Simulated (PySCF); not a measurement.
AlF, SMILES [F][Al] (connectivity only; charge and spin as stated), neutral, multiplicity 1.

Geometry optimised at PBE0-D3(BJ)/def2-TZVPD.

Computed with PySCF with TDA-PBE/def2-TZVPD.

Vertical excitations; the highest root listed may be one member of a degenerate set. Gas-phase values at a fixed geometry. State labels are in the subgroup C2v.

Computed UV-visible absorptions:
```
state  symmetry  energy (eV)  λ (nm)      f                                   main pairs
-----  --------  -----------  ------  -----  -------------------------------------------
S1           B2         5.58     222  0.502                 HOMO→LUMO+1 (degenerate set)
S2           B1         5.58     222  0.502                   HOMO→LUMO (degenerate set)
S3           A1         6.54     190  0.426                             HOMO→LUMO+2 92 %
S4           A1         6.91     179  0.057                             HOMO→LUMO+3 99 %
S5           A2         7.38     168  0.000         HOMO−2→LUMO+1 50 %, HOMO−1→LUMO 50 %
S6           A2         7.44     167  0.000  HOMO−1→LUMO, HOMO−2→LUMO+1 (degenerate set)
S7           A1         7.44     167  0.000  HOMO−1→LUMO+1, HOMO−2→LUMO (degenerate set)
S8           A2         7.62     163  0.000                 HOMO→LUMO+5 (degenerate set)
S9           A1         7.62     163  0.000                 HOMO→LUMO+4 (degenerate set)
S10          B2         8.00     155  0.007                            HOMO→LUMO+7 100 %
T1           B2         3.13     396      0                 HOMO→LUMO+1 (degenerate set)
T2           B1         3.13     396      0                   HOMO→LUMO (degenerate set)
T3           A1         5.12     242      0                             HOMO→LUMO+2 97 %
T4           A1         6.41     193      0                            HOMO→LUMO+3 100 %
```
Triplets are in the Tamm–Dancoff approximation.
